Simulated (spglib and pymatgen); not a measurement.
Space group Fm-3m (No. 225); a = b = c = 10.487 Å, α = β = γ = 90.00°

```json
[
 {"atom": "Cr", "site": "32f", "symmetry": ".3m", "x": "0.1192", "y": "0.1192", "z": "0.1192"},
 {"atom": "Cr", "site": "48i", "symmetry": "m.m2", "x": "0.1703", "y": "0.1703", "z": "0.5000"},
 {"atom": "Cr", "site": "8c", "symmetry": "-43m", "x": "0.2500", "y": "0.2500", "z": "0.2500"},
 {"atom": "Cr", "site": "4b", "symmetry": "m-3m", "x": "0.5000", "y": "0.5000", "z": "0.5000"},
 {"atom": "C", "site": "24e", "symmetry": "4m.m", "x": "0.0000", "y": "0.0000", "z": "0.2222"}
]
```

**Question.** List the spots of the zero-order Laue zone for the beam along [1 -1 0].

**Answer.** one of each Friedel pair, out to 0.57 1/Å (kinematic intensities, thin crystal, no double diffraction; above 0.5 % of the strongest):

| hkl | g (1/Å) | d (Å) | I (%) |
|---|---|---|---|
| 220 | 0.270 | 3.708 | 0.7 |
| 113 | 0.316 | 3.162 | 0.6 |
| 1 1 -3 | 0.316 | 3.162 | 0.6 |
| 004 | 0.381 | 2.622 | 2.2 |
| 224 | 0.467 | 2.141 | 11 |
| 2 2 -4 | 0.467 | 2.141 | 11 |
| 333 | 0.495 | 2.018 | 100 |
| 3 3 -3 | 0.495 | 2.018 | 100 |
| 115 | 0.495 | 2.018 | 18 |
| 1 1 -5 | 0.495 | 2.018 | 18 |
| 440 | 0.539 | 1.854 | 34 |
| 442 | 0.572 | 1.748 | 1.9 |
| 4 4 -2 | 0.572 | 1.748 | 1.9 |
| 006 | 0.572 | 1.748 | 32 |

The structure is the DFT-relaxed one (GGA, GGA+U or r2SCAN) of Materials Project entry mp-723. Worked out with spglib and pymatgen to 0.01 Å.
